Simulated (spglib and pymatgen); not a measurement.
A powder of Be2Cr is hexagonal.

Simulated powder pattern, Co Kα, λ = 1.79026 Å (kinematic, ideal powder, no thermal factors, no anomalous dispersion; the 18 strongest lines at most, above 1 %, up to 2θ = 90°):

| 2θ (°) | I/Imax (%) |
|---|---|
| 27.73 | 73 |
| 29.21 | 41 |
| 31.42 | 52 |
| 40.71 | 30 |
| 49.05 | 87 |
| 53.20 | 100 |
| 57.27 | 15 |
| 58.11 | 65 |
| 59.41 | 22 |
| 65.58 | 2.8 |
| 75.26 | 19 |
| 78.69 | 6.4 |
| 80.54 | 6.2 |
| 84.82 | 17 |
| 86.05 | 6.3 |

Problem. Index the lines and give the lattice centring and cell parameters.

Solution. Centring P, a = 4.3134 Å, b = 4.3134 Å, c = 7.0995 Å, α = 90.00°, β = 90.00°, γ = 120.00°. Lines: 27.73° (1 0 -1 0), 29.21° (0002), 31.42° (1 0 -1 1), 40.71° (1 0 -1 2), 49.05° (1 1 -2 0), 53.20° (1 0 -1 3), 57.27° (2 0 -2 0), 58.11° (1 1 -2 2), 59.41° (2 0 -2 1), 65.58° (2 0 -2 2), 75.26° (2 0 -2 3), 78.69° (2 1 -3 0), 80.54° (2 1 -3 1), 84.82° (1 0 -1 5), 86.05° (2 1 -3 2). The structure behind the pattern has space group P6₃/mmc (No. 194); the lines alone need not fix it.

The structure is the DFT-relaxed one (GGA, GGA+U or r2SCAN) of Materials Project entry mp-30438. (spglib and pymatgen; tolerance 0.01 Å.)
